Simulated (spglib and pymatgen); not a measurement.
Total pair distribution g(r) of the ideal crystal, all pairs weighted alike, broadened by a Gaussian of σ = 0.08 Å:

```
r (Å) | g(r)
      2.7 |  0.00
      2.8 |  0.01
      2.9 | # 0.32
      3.0 | ############# 3.38
      3.1 | ############################## 7.60
      3.2 | ############## 3.59
      3.3 | # 0.36
      3.4 | # 0.32
      3.5 | ########## 2.49
      3.6 | ################# 4.18
      3.7 | ###### 1.47
      3.8 |  0.11
      3.9 |  0.00
      4.0 |  0.00
      4.1 |  0.00
      4.2 |  0.00
      4.3 |  0.00
      4.4 |  0.00
      4.5 |  0.00
      4.6 |  0.00
      4.7 |  0.00
      4.8 |  0.01
      4.9 | ## 0.45
      5.0 | ############ 2.92
      5.1 | ################ 3.98
      5.2 | #### 1.14
      5.3 |  0.07
      5.4 |  0.00
      5.5 |  0.00
      5.6 |  0.00
      5.7 |  0.06
      5.8 | ##### 1.19
      5.9 | ##################### 5.28
      6.0 | #################### 4.99
```

Q: Which structure gives this pair distribution?
(A) YAu, Pm-3m (No. 221), a = b = c = 3.5867 Å, α = β = γ = 90.00°
(B) YAu2, I4/mmm (No. 139), a = b = 3.7228 Å, c = 9.0312 Å, α = β = γ = 90.00°
(C) YSi, Cmcm (No. 63), a = 4.2866 Å, b = 10.5676 Å, c = 3.8337 Å, α = β = γ = 90.00°
(D) Y3Au2, P4/mbm (No. 127), a = b = 8.1384 Å, c = 3.8094 Å, α = β = γ = 90.00°

A: A, YAu, Pm-3m (No. 221), a = b = c = 3.5867 Å, α = β = γ = 90.00°

Other candidates: Y3Au2, DFT-relaxed, Materials Project mp-1080493; YSi, DFT-relaxed, Materials Project mp-9972; YAu2, DFT-relaxed, Materials Project mp-1018113.

Coordinates from mp-11261 of the Materials Project (computed, not measured). By spglib and pymatgen, symprec 0.01 Å.
